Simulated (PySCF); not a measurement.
Gas-phase reaction: BH3 → BH + H2

Computed with PySCF (xtb for GFN2) and rigid-rotor harmonic-oscillator thermochemistry at 1 bar. Table values come from the NASA 1993 polynomials. † marks an energy on the PBE0/def2-TZVP geometry and frequencies; other levels use their own. All species are closed-shell singlets. The harmonic model lacks anharmonicity and excited electronic states, which grow with temperature; levels with a mode under 35 cm⁻¹ are left out. The table's entry may be an old estimate for BH3, BH (not checked at source).

```json
[
 {"level": "table", "ΔH°(298 K), kJ": "336.0", "minus table": "-", "ΔG°(600 K), kJ": "264.8"},
 {"level": "BLYP/def2-TZVP†", "ΔH°(298 K), kJ": "347.1", "minus table": "11.1", "ΔG°(600 K), kJ": "276.6"},
 {"level": "GFN2-xTB", "ΔH°(298 K), kJ": "486.0", "minus table": "150.0", "ΔG°(600 K), kJ": "415.8"},
 {"level": "PBE/def2-SVP", "ΔH°(298 K), kJ": "374.8", "minus table": "38.8", "ΔG°(600 K), kJ": "304.2"},
 {"level": "PBE/def2-TZVP†", "ΔH°(298 K), kJ": "365.9", "minus table": "29.9", "ΔG°(600 K), kJ": "295.3"},
 {"level": "PBE0/def2-TZVP", "ΔH°(298 K), kJ": "373.0", "minus table": "37.0", "ΔG°(600 K), kJ": "302.4"},
 {"level": "r2SCAN/def2-TZVP†", "ΔH°(298 K), kJ": "376.8", "minus table": "40.8", "ΔG°(600 K), kJ": "306.2"},
 {"level": "LDA/def2-TZVP†", "ΔH°(298 K), kJ": "401.1", "minus table": "65.1", "ΔG°(600 K), kJ": "330.5"},
 {"level": "ωB97X-V/def2-TZVP†", "ΔH°(298 K), kJ": "363.4", "minus table": "27.4", "ΔG°(600 K), kJ": "292.8"}
]
```
